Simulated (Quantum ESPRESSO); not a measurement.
Field gradients of Rb₃YI₆ from PBE PAW (JTH datasets; density from pw.x of a modified build of Quantum ESPRESSO, gradients reconstructed from it by a script), 20 Ha, k-mesh 3×3×3 through Γ:

```
Rb3YI6
1.0
    0.00000     6.50097     6.50097
    6.50097     0.00000     6.50097
    6.50097     6.50097     0.00000
Rb Y I
3 1 6
Cartesian
  9.75145   9.75145   9.75146
  3.25048   3.25049   3.25049
  6.50097   6.50097   6.50097
  0.00000   0.00000   0.00000
  3.02386   6.50097   6.50097
  9.97808   6.50097   6.50097
  6.50097   3.02386   6.50097
  6.50097   9.97808   6.50097
  6.50097   6.50097   3.02386
  6.50097   6.50097   9.97808
```
The cell comes from the Materials Project (a computed structure). It is Rb3YI6 in Fm-3m; whether this form has been observed was not checked. Stability against distortions was not tested. The run has no spin polarisation.

Vzz is the sum of three terms, each taken along its main axis: the smooth valence density, the ions (nucleus and frozen core) with the augmentation charges of all other spheres, and the all-electron minus smooth density in the atom's own sphere. The split hangs on the datasets.  Cores are frozen. I had no test against all-electron runs. Spin–orbit coupling is left out, a limit on I.

```json
[
 {"site": "I (atoms 5, 6, 7, 8, 9, 10)", "smooth valence density": "-0.160", "ions and other spheres": "0.175", "own sphere": "(withheld)", "Vzz (a.u.)": "(withheld)"}
]
```

Problem. Fill in the missing entries.

Solution. 
- I (atoms 5, 6, 7, 8, 9, 10), own sphere: 1.377
- I (atoms 5, 6, 7, 8, 9, 10), Vzz (a.u.): 1.392
